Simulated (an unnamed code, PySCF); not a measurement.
C₃H₇BO₂, SMILES COB1CCO1. Atoms are numbered in the order given.

```xyz
13

C      2.3697     0.0141    -0.1277
O      1.2349     0.0942     0.7076
B     -0.0186     0.0258     0.2272
C     -0.7672    -0.1405    -1.1728
C     -1.9759    -0.0464    -0.2141
O     -1.1613     0.0982     0.9868
H      2.9956    -0.8385     0.1814
H      2.0952    -0.1153    -1.1883
H      2.9675     0.9345    -0.0277
H     -0.6617    -1.1009    -1.6984
H     -0.6821     0.6810    -1.8991
H     -2.6221     0.8357    -0.3498
H     -2.6016    -0.9511    -0.1486
```
Charge 0, spin multiplicity 1.

Coordinates come from a B3LYP-D3(BJ)/def2-SVP optimisation. This is a generated structure with no PubChem entry under its InChIKey; it may be hypothetical. One conformer was computed; it need not be the lowest.

Two levels are set side by side: PBE-D3(BJ)/def2-SVP (unnamed code) and B3LYP-D3(BJ)/def2-SVP (unnamed code). Each level has its own optimised geometry; the coordinates shown are those of the second. Frequencies come from the Hessian of PySCF at each geometry. Differences are taken from unrounded values.

```json
[
 {"quantity": "mean bond length (Å)", "B3LYP-D3(BJ)": "1.265"},
 {"quantity": "bond C1–O2 (Å)", "B3LYP-D3(BJ)": "1.411"},
 {"quantity": "bond O2–B3 (Å)", "B3LYP-D3(BJ)": "1.344"},
 {"quantity": "bond B3–C4 (Å)", "B3LYP-D3(BJ)": "1.596"},
 {"quantity": "bond B3–O6 (Å)", "B3LYP-D3(BJ)": "1.374"},
 {"quantity": "bond C4–C5 (Å)", "B3LYP-D3(BJ)": "1.546"},
 {"quantity": "bond C5–O6 (Å)", "B3LYP-D3(BJ)": "1.458"},
 {"quantity": "bond C1–H7 (Å)", "B3LYP-D3(BJ)": "1.102"},
 {"quantity": "bond C1–H8 (Å)", "B3LYP-D3(BJ)": "1.103"},
 {"quantity": "bond C1–H9 (Å)", "B3LYP-D3(BJ)": "1.102"},
 {"quantity": "bond C4–H10 (Å)", "B3LYP-D3(BJ)": "1.100"},
 {"quantity": "bond C4–H11 (Å)", "B3LYP-D3(BJ)": "1.100"},
 {"quantity": "bond C5–H12 (Å)", "B3LYP-D3(BJ)": "1.102"},
 {"quantity": "bond C5–H13 (Å)", "B3LYP-D3(BJ)": "1.102"},
 {"quantity": "highest harmonic wavenumber (cm⁻¹)", "B3LYP-D3(BJ)": "3135"},
 {"quantity": "mean harmonic wavenumber (cm⁻¹)", "B3LYP-D3(BJ)": "1410"},
 {"quantity": "zero-point energy (kcal/mol)", "B3LYP-D3(BJ)": "66.50"}
]
```

What does PBE-D3(BJ) give, and how far is it from B3LYP-D3(BJ)? (An estimate is asked for; the answer gives what the named calculation found.)


```csv
quantity,PBE-D3(BJ),PBE-D3(BJ) minus B3LYP-D3(BJ)
mean bond length (Å),1.272,0.007
bond C1–O2 (Å),1.416,0.005
bond O2–B3 (Å),1.354,0.010
bond B3–C4 (Å),1.598,0.001
bond B3–O6 (Å),1.385,0.011
bond C4–C5 (Å),1.546,0.000
bond C5–O6 (Å),1.466,0.008
bond C1–H7 (Å),1.110,0.008
bond C1–H8 (Å),1.112,0.008
bond C1–H9 (Å),1.110,0.008
bond C4–H10 (Å),1.107,0.007
bond C4–H11 (Å),1.107,0.007
bond C5–H12 (Å),1.111,0.009
bond C5–H13 (Å),1.111,0.009
highest harmonic wavenumber (cm⁻¹),3083,-51
mean harmonic wavenumber (cm⁻¹),1372,-38
zero-point energy (kcal/mol),64.71,-1.78
```

Exact exchange shortens and stiffens bonds; PBE has none. Differences between two approximate levels are no errors against the true value.
